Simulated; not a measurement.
All values below come from frozen-core CCSD(T)/def2-TZVPP // r2SCAN-D4/def2-SVP.

Input for the program:
```yaml
crystal:
  periodic: [false, false, false]
  atoms:
    - { symbol: Zr, position_ang: [0.274279, -0.041008, -0.029843] }
    - { symbol: O, position_ang: [-1.151436, -0.997205, -0.918928] }
    - { symbol: H, position_ang: [-1.855728, -1.473587, -1.357802] }
    - { symbol: O, position_ang: [1.826021, 0.018403, -1.181402] }
    - { symbol: H, position_ang: [2.592996, 0.046129, -1.752846] }
    - { symbol: O, position_ang: [0.728013, -0.946236, 1.616994] }
    - { symbol: H, position_ang: [0.947673, -1.392788, 2.43422] }
    - { symbol: O, position_ang: [-0.305366, 1.760763, 0.363869] }
    - { symbol: H, position_ang: [-0.589065, 2.65376, 0.55772] }
basis:
  gaussian: { orbitals: def2-TZVPP }
correlation:
  method: ccsd_t
```

Output:

```
Functional definition: HF
1508 factors; integrals over basis functions are off by at most 7.4e-4 eV
mean field evaluation 1: about -9479.4055 eV, gradient 7.9e1 eV
mean field evaluation 2: about -9479.5340 eV, gradient 7.9e1 eV
mean field evaluation 4: about -9489.3122 eV, gradient 3.0e0 eV
mean field evaluation 8: about -9489.3820 eV, gradient 1.5e-1 eV
mean field evaluation 16: about -9484.0190 eV, gradient 5.8e1 eV
mean field -9489.38208807 eV, -348.7283596024 hartree, gradient 2.0e-6 eV, S^2 0.000000; 0 other end points of the search recorded, 0 dependent functions left out
4 core orbitals not correlated
reference -9489.38208807 eV, -348.7283596024 hartree; 20, 20 occupied and 212, 212 virtual orbitals, 1508 factors
second order -35.99047436 eV of doubles, -0.00000000 eV of singles
cycle   1  -34.88116488 eV  change     1.1e0 eV  update   1.6e-1
cycle   2  -35.70733515 eV  change   -8.3e-1 eV  update   6.1e-2
cycle   3  -35.94413898 eV  change   -2.4e-1 eV  update   2.7e-2
cycle   4  -35.92553714 eV  change    1.9e-2 eV  update   8.3e-3
cycle   5  -35.91552068 eV  change    1.0e-2 eV  update   2.7e-3
cycle   6  -35.91749342 eV  change   -2.0e-3 eV  update   8.7e-4
cycle   7  -35.91712307 eV  change    3.7e-4 eV  update   2.6e-4
cycle   8  -35.91695375 eV  change    1.7e-4 eV  update   6.9e-5
cycle   9  -35.91698009 eV  change   -2.6e-5 eV  update   2.4e-5
perturbative correction -1.40977333 eV, -0.0518082141 hartree
Total energy: -9526.70884149 eV, -350.1000924895 hartree
```

Cost: about 17 core-minutes (a rough figure).
